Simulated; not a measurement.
CoH, multiplicity 3 (the spin of the measured ground state), most abundant isotopes (58.9332 and 1.0078 u). Constants from fifth-degree fits in 1/R to seven points on the lowest solution found; no spin–orbit coupling, no relativity up to Kr; ω_e x_e and α_e move by some per cent with the fit.

Correlated levels freeze the inner cores; with def2 sets outer-core shells near the valence are correlated too.

Programs: an electronic-structure code.

Total energies (hartree; each atom in its lowest state at that level) and vibrational constants (cm⁻¹):

| level | E(CoH) at r_e | E(Co) | E(H) | ω_e | ω_e x_e |
|---|---|---|---|---|---|
| PBE/def2-TZVPP | -1383.083250 | -1382.485290 | -0.499616 | 1841 | 33 |
| B3LYP/def2-TZVPP | -1383.367788 | -1382.767517 | -0.502154 | 1825 | 32 |
| wB97M-V/def2-TZVPP | -1383.236530 | -1382.645383 | -0.494111 | 1853 | 31 |
| CCSD(T)/def2-TZVPP | -1382.552634 | -1381.974406 | -0.499810 | 1767 | 32 |

Question: Work out D_e and D₀ in eV.

Answer: 
D_e = E(Co) + E(H) − E(molecule), times 27.2114 eV; D₀ = D_e − (ω_e/2 − ω_e x_e/4)/8065.54.
- PBE/def2-TZVPP: D_e = 2.676, zero point 0.113, D₀ = 2.563 eV
- B3LYP/def2-TZVPP: D_e = 2.670, zero point 0.112, D₀ = 2.558 eV
- wB97M-V/def2-TZVPP: D_e = 2.641, zero point 0.114, D₀ = 2.527 eV
- CCSD(T)/def2-TZVPP: D_e = 2.134, zero point 0.109, D₀ = 2.025 eV
No counterpoise correction is made.
